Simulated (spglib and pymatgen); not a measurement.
Space group P6₃/mmc (No. 194); a = 3.671 Å, b = 3.671 Å, c = 7.302 Å, α = 90.00°, β = 90.00°, γ = 120.00°

```json
[
 {"atom": "Ti", "site": "2a", "symmetry": "-3m.", "x": "0.0000", "y": "0.0000", "z": "0.0000"},
 {"atom": "Te", "site": "2d", "symmetry": "-6m2", "x": "0.6667", "y": "0.3333", "z": "0.2500"}
]
```

Compute the powder pattern for neutron radiation (λ = 1.5401 Å).

Simulated powder pattern, neutron, λ = 1.5401 Å (kinematic, ideal powder, no thermal factors, coherent scattering alone; the 30 strongest lines at most, above 1 %, up to 2θ = 90°):

```csv
2θ (°),d (Å),I/Imax (%),hkl
24.35,3.651,75,(0002)
28.04,3.179,80,(1 0 -1 0)
30.64,2.915,86,(1 0 -1 1)
46.96,1.933,40,(1 0 -1 3)
49.61,1.835,4.0,(1 1 -2 0)
49.90,1.826,1.3,(0004)
56.01,1.640,100,(1 1 -2 2)
57.95,1.590,22,(2 0 -2 0)
58.21,1.583,44,(1 0 -1 4)
59.44,1.553,27,(2 0 -2 1)
70.70,1.331,21,(2 0 -2 3)
70.94,1.327,21,(1 0 -1 5)
73.02,1.294,4.5,(1 1 -2 4)
78.51,1.217,10,(0006)
79.71,1.202,29,(2 1 -3 0)
79.94,1.199,29,(2 0 -2 4)
81.00,1.186,36,(2 1 -3 1)
```

The structure is the DFT-relaxed one (GGA, GGA+U or r2SCAN) of Materials Project entry mp-567832. Analysis: spglib and pymatgen, 0.01 Å.
